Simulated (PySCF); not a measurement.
Gas-phase reaction: 6 HBr + 2 N = 3 Br₂ + 2 NH₃

Computed with PySCF and rigid-rotor harmonic-oscillator thermochemistry at 1 bar. 'Table' is the NASA 1993 thermochemical table (part measured, part estimated). † marks an energy on the PBE0/def2-TZVP geometry and frequencies; other levels use their own. CCSD(T) freezes the core. 6-31G* has spherical d functions here. Open shells (unrestricted): N (multiplicity 4); the rest are closed-shell singlets. B3LYP is the form with VWN-RPA correlation. Br: all electrons, no relativistic terms. CCSD(T) isn't extrapolated to the basis-set limit; its ΔH°(298 K) is -502.4 kJ in def2-SVP and -618.8 kJ in def2-TZVPP. The harmonic model lacks anharmonicity and excited electronic states, which grow with temperature; levels with a mode under 35 cm⁻¹ are left out.

log10 K (1 bar standard state):

```tsv
T (K)	table	B3LYP/6-31G*	BLYP/def2-TZVP†	CCSD(T)/def2-SVP†	PBE/def2-SVP
500	56.0	54.0	61.0	32.5	62.0
1200	11.1	10.2	13.1	1.2	13.6
1800	0.3	-0.4	1.6	-6.3	2.0
2000	-1.8	-2.5	-0.7	-7.8	-0.3
2500	-5.7	-6.3	-4.9	-10.6	-4.5
```
Ten kJ in ΔG° is worth 1.04 decades in K at 500 K and 0.21 at 2500 K.
